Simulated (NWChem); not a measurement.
|  | SMILES | formula | geometry optimised at |
|---|---|---|---|
| A | [NH2][Ta](=[O])([OH])[OH] | TaNH4O3 | PBE0/def2-SVP |
| B | [HfH4] | HfH4 | PBE-D3(BJ)/def2-SVP |
| C | F[SiH2]C(F)F | CH3F3Si | PBE0/def2-SVP |
| D | FC1(F)C[C@H]1Cl | C3H3ClF2 | PBE-D3(BJ)/def2-SVP |

Problem. Rank by dipole moment, lowest first, as NWChem gives it at TPSSh/def2-SVP; def2 core potentials past Kr. Flexible species stand in one conformer each, which need not be the lowest.

Solution. B (0.00 D), A (1.60 D), D (2.05 D), C (2.56 D)
